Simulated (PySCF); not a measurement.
Gas-phase reaction: In2O + 2 NF3 = 2 InF + N2O + 2 F2

Energies from PySCF (xtb for GFN2), thermal terms from the rigid-rotor harmonic-oscillator model, ideal gas at 1 bar. † marks an energy on the PBE0/def2-TZVP geometry and frequencies; other levels use their own. MP2 and CCSD(T) freeze the core. All species are closed-shell singlets. In: scalar-relativistic def2 core potential, no spin-orbit coupling. MP2 isn't extrapolated to the basis-set limit; its ΔH°(298 K) is -92.8 kJ in def2-SVP and -57.0 kJ in def2-TZVPP. CCSD(T) isn't extrapolated to the basis-set limit; its ΔH°(298 K) is -65.4 kJ in def2-SVP and -34.0 kJ in def2-TZVPP. The harmonic model lacks anharmonicity and excited electronic states, which grow with temperature; levels with a mode under 35 cm⁻¹ are left out. Soft modes under 120 cm⁻¹ make the harmonic entropy rough for In2O. Warning, large T1 diagnostic: In2O (CCSD(T)/def2-TZVPP†).

```json
[
 {"level": "CCSD(T)/def2-SVP†", "ΔE electronic, kJ": "-60", "ΔH°(298 K), kJ": "-65", "ΔS°(298 K), J/K": "271", "ΔG°(800 K), kJ": "-281"},
 {"level": "CCSD(T)/def2-TZVPP†", "ΔE electronic, kJ": "-28", "ΔH°(298 K), kJ": "-34", "ΔS°(298 K), J/K": "271", "ΔG°(800 K), kJ": "-250"},
 {"level": "GFN2-xTB", "ΔE electronic, kJ": "-195", "ΔH°(298 K), kJ": "-198", "ΔS°(298 K), J/K": "281", "ΔG°(800 K), kJ": "-421"},
 {"level": "HF/def2-TZVP†", "ΔE electronic, kJ": "-29", "ΔH°(298 K), kJ": "-35", "ΔS°(298 K), J/K": "271", "ΔG°(800 K), kJ": "-250"},
 {"level": "MP2/def2-SVP†", "ΔE electronic, kJ": "-87", "ΔH°(298 K), kJ": "-93", "ΔS°(298 K), J/K": "271", "ΔG°(800 K), kJ": "-308"},
 {"level": "MP2/def2-TZVPP†", "ΔE electronic, kJ": "-51", "ΔH°(298 K), kJ": "-57", "ΔS°(298 K), J/K": "271", "ΔG°(800 K), kJ": "-273"},
 {"level": "PBE/def2-TZVP†", "ΔE electronic, kJ": "-6", "ΔH°(298 K), kJ": "-12", "ΔS°(298 K), J/K": "271", "ΔG°(800 K), kJ": "-227"},
 {"level": "PBE0/def2-SVP†", "ΔE electronic, kJ": "17", "ΔH°(298 K), kJ": "12", "ΔS°(298 K), J/K": "271", "ΔG°(800 K), kJ": "-204"},
 {"level": "PBE0/def2-TZVP", "ΔE electronic, kJ": "6", "ΔH°(298 K), kJ": "0", "ΔS°(298 K), J/K": "271", "ΔG°(800 K), kJ": "-215"},
 {"level": "ωB97M-V/def2-TZVP†", "ΔE electronic, kJ": "14", "ΔH°(298 K), kJ": "8", "ΔS°(298 K), J/K": "271", "ΔG°(800 K), kJ": "-207"},
 {"level": "ωB97X-V/def2-TZVP†", "ΔE electronic, kJ": "17", "ΔH°(298 K), kJ": "11", "ΔS°(298 K), J/K": "271", "ΔG°(800 K), kJ": "-205"}
]
```
ΔH° is lowest at GFN2-xTB and highest at PBE0/def2-SVP†. No reference value is set beside these.
